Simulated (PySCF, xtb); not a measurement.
C₂H₃BF₂O, SMILES C1OB([C@@H]1F)F.

GFN2-xTB in xtb at its own geometry gives an orbital gap of 5.56 eV and a dipole moment of 2.41 D.

The structure is a stationary point at B3LYP-D3(BJ)/def2-SVP. The structure was generated by enumeration; whether it is a known compound was not checked.

Question: What does PySCF with HF/def2-TZVP give? (Estimate from the structure and the level; the computed values follow.)

Answer: gap 15.92 eV (levels -12.73 and 3.20 eV), dipole 2.36 D.
